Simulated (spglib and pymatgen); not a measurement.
Space group Pmmn, origin choice 1 (No. 59); a = 3.5518 Å, b = 11.6044 Å, c = 4.2634 Å, α = β = γ = 90.00°

```tsv
atom	site	symmetry	x	y	z
V	4e	m..	0.5000	0.3517	0.1114
O	2a	mm2	0.0000	0.0000	0.9936
O	4e	m..	0.0000	0.1467	0.5140
O	4e	m..	0.0000	0.3181	0.0058
```

The cell is strained by -2 % along [100]; perpendicular directions and fractional coordinates are kept.

Task: Which space group has the crystal after this change?

Result: Orthorhombic, point group mmm (order 8, from 8), Pearson symbol oP14. Sites in one of the equivalent settings:

Space group Pmmn, origin choice 1 (No. 59); a = 3.481 Å, b = 11.604 Å, c = 4.263 Å, α = 90.00°, β = 90.00°, γ = 90.00°

```csv
atom,site,symmetry,x,y,z
V,4e,m..,0.5000,0.3517,0.1114
O,2a,mm2,0.0000,0.0000,0.9936
O,4e,m..,0.0000,0.1467,0.5140
O,4e,m..,0.0000,0.3181,0.0058
```

Structure: Materials Project mp-25279, relaxed with DFT. (spglib and pymatgen; tolerance 0.01 Å.)
